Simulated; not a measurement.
Molecule: PbBr$_{2}$ (charge -1, doublet). 
Structure (B3LYP-D3(BJ)/def2-TZVP minimum search):
```xyz
3

Pb     0.0060    -0.0079     0.7953
Br     1.2110    -1.8292    -0.9592
Br    -1.2250     1.8478    -0.9042
```
Charge -1, spin multiplicity 2.

Basis-set convergence of Hartree-Fock and CCSD correlation energies (hartree) with the program. Correlated levels leave the core frozen unless marked. UHF or UKS for open shells. Spin-orbit coupling is left out. The frozen core is the preceding noble-gas configuration, with the filled d and f shells of earlier blocks. Past Kr the def2 sets carry scalar-relativistic core potentials.

```csv
basis,functions,E(HF),"E(corr, CCSD)"
def2-SVPD,114,-5336.23035,-0.33633
def2-TZVPPD,170,[?],[?]
```

Question: Some entries are withheld; supply them.

Answer: 
- def2-TZVPPD, E(HF): -5336.85776
- def2-TZVPPD, E(corr, CCSD): -0.42718
